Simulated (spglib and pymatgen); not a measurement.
YCu3Se2ClO8 in Pmmn

Space group Pmmn, origin choice 1 (No. 59); a = 6.370 Å, b = 9.570 Å, c = 7.064 Å, α = β = γ = 90.00°

```tsv
atom	site	symmetry	x	y	z
Y	2a	mm2	0.0000	0.0000	0.2659
Cu	4c	-1	0.2500	0.2500	0.0000
Cu	2a	mm2	0.0000	0.0000	0.7948
Se	4e	m..	0.0000	0.3104	0.5901
Cl	2b	mm2	0.0000	0.5000	0.1485
O	4e	m..	0.5000	0.3619	0.0030
O	4e	m..	0.0000	0.1295	0.5740
O	8g	1	0.2873	0.1620	0.2607
```

Problem. List all atoms of the conventional cell.

Solution. 30 atoms, in fractional coordinates:

| atom | x | y | z |
|---|---|---|---|
| Y | 0.0000 | 0.0000 | 0.2659 |
| Y | 0.5000 | 0.5000 | 0.7341 |
| Cu | 0.2500 | 0.2500 | 0.0000 |
| Cu | 0.2500 | 0.7500 | 0.0000 |
| Cu | 0.7500 | 0.2500 | 0.0000 |
| Cu | 0.7500 | 0.7500 | 0.0000 |
| Cu | 0.0000 | 0.0000 | 0.7948 |
| Cu | 0.5000 | 0.5000 | 0.2052 |
| Se | 0.0000 | 0.3104 | 0.5901 |
| Se | 0.0000 | 0.6896 | 0.5901 |
| Se | 0.5000 | 0.1896 | 0.4099 |
| Se | 0.5000 | 0.8104 | 0.4099 |
| Cl | 0.0000 | 0.5000 | 0.1485 |
| Cl | 0.5000 | 0.0000 | 0.8515 |
| O | 0.0000 | 0.1381 | 0.9970 |
| O | 0.0000 | 0.8619 | 0.9970 |
| O | 0.5000 | 0.3619 | 0.0030 |
| O | 0.5000 | 0.6381 | 0.0030 |
| O | 0.0000 | 0.1295 | 0.5740 |
| O | 0.0000 | 0.8705 | 0.5740 |
| O | 0.5000 | 0.3705 | 0.4260 |
| O | 0.5000 | 0.6295 | 0.4260 |
| O | 0.2127 | 0.3380 | 0.7393 |
| O | 0.2127 | 0.6620 | 0.7393 |
| O | 0.2873 | 0.1620 | 0.2607 |
| O | 0.2873 | 0.8380 | 0.2607 |
| O | 0.7127 | 0.1620 | 0.2607 |
| O | 0.7127 | 0.8380 | 0.2607 |
| O | 0.7873 | 0.3380 | 0.7393 |
| O | 0.7873 | 0.6620 | 0.7393 |

The structure is the DFT-relaxed one (GGA, GGA+U or r2SCAN) of Materials Project entry mp-581370. By spglib and pymatgen, symprec 0.01 Å.
